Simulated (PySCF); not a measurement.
Gas-phase reaction: 3 Ge3H8 + 4 OH = Ge(OH)4 + 4 Ge2H6

Energies from PySCF, thermal terms from the rigid-rotor harmonic-oscillator model, ideal gas at 1 bar. † marks an energy on the PBE0/def2-TZVP geometry and frequencies; other levels use their own. MP2 and CCSD(T) freeze the core. 6-31G* has spherical d functions here. Open shells (unrestricted): OH (multiplicity 2); the rest are closed-shell singlets. Spin-orbit splitting is ignored; it lowers the true energy and changes the entropy of OH. Ge: all electrons, no relativistic terms. Ge(OH)4: computed as isolated molecules; such fragments, hydroxides, amides, oligomers or adducts are transient or little studied in the gas. MP2 isn't extrapolated to the basis-set limit. CCSD(T) isn't extrapolated to the basis-set limit.

```tsv
level	ΔH°(298 K), kJ
CCSD(T)/def2-SVP†	-1121
HF/6-31G*	[?]
HF/def2-TZVP†	[?]
MP2/def2-SVP†	-1219
PBE/def2-SVP	-1216
PBE0/def2-QZVP†	-1140
PBE0/def2-SVP†	-1146
r2SCAN/def2-TZVP†	[?]
LDA/def2-TZVP†	[?]
```

**Question.** Some entries are withheld; supply them.

**Answer.** 
- HF/6-31G*, ΔH°(298 K), kJ: -727
- HF/def2-TZVP†, ΔH°(298 K), kJ: -806
- r2SCAN/def2-TZVP†, ΔH°(298 K), kJ: -1150
- LDA/def2-TZVP†, ΔH°(298 K), kJ: -1421
